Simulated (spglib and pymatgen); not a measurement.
## Ba$_{2}$GdMoO$_{6}$: one structure

Data:

```cif
data_Ba2GdMoO6
_chemical_formula_sum 'Ba2 Gd1 Mo1 O6'
_space_group_name_H-M_alt 'P 1'
_space_group_IT_number 1
_cell_length_a 6.04221
_cell_length_b 6.05384
_cell_length_c 6.05823
_cell_angle_alpha 119.578
_cell_angle_beta 119.480
_cell_angle_gamma 90.667
loop_
_space_group_symop_operation_xyz
  'x, y, z'
loop_
_atom_site_label
_atom_site_type_symbol
_atom_site_fract_x
_atom_site_fract_y
_atom_site_fract_z
_atom_site_occupancy
Ba1 Ba 0.25328 0.75169 0.50266 1
Ba2 Ba 0.74672 0.24831 0.49734 1
Gd1 Gd 0.00000 0.00000 0.00000 1
Mo1 Mo 0.50000 0.50000 0.00000 1
O1 O 0.72370 0.73477 0.47365 1
O2 O 0.27630 0.26523 0.52635 1
O3 O 0.75893 0.28693 0.00894 1
O4 O 0.24107 0.71307 0.99106 1
O5 O 0.71338 0.75997 0.01304 1
O6 O 0.28662 0.24003 0.98696 1
```

Q: Determine the space group and list the independent atoms.

A: Triclinic, point group -1, Pearson symbol aP10; the primitive cell holds 10 atoms. Sites, in one of the equivalent choices of origin:

Space group P-1 (No. 2); a = 6.0422 Å, b = 6.0538 Å, c = 6.0582 Å, α = 119.58°, β = 119.48°, γ = 90.67°

```json
[
 {"atom": "Ba", "site": "2i", "symmetry": "1", "x": "0.7467", "y": "0.2483", "z": "0.4973"},
 {"atom": "Gd", "site": "1a", "symmetry": "-1", "x": "0.0000", "y": "0.0000", "z": "0.0000"},
 {"atom": "Mo", "site": "1e", "symmetry": "-1", "x": "0.5000", "y": "0.5000", "z": "0.0000"},
 {"atom": "O", "site": "2i", "symmetry": "1", "x": "0.2763", "y": "0.2652", "z": "0.5264"},
 {"atom": "O", "site": "2i", "symmetry": "1", "x": "0.7589", "y": "0.2869", "z": "0.0089"},
 {"atom": "O", "site": "2i", "symmetry": "1", "x": "0.7134", "y": "0.7600", "z": "0.0130"}
]
```

Structure: Materials Project mp-1079839, relaxed with DFT. Worked out with spglib and pymatgen to 0.01 Å.
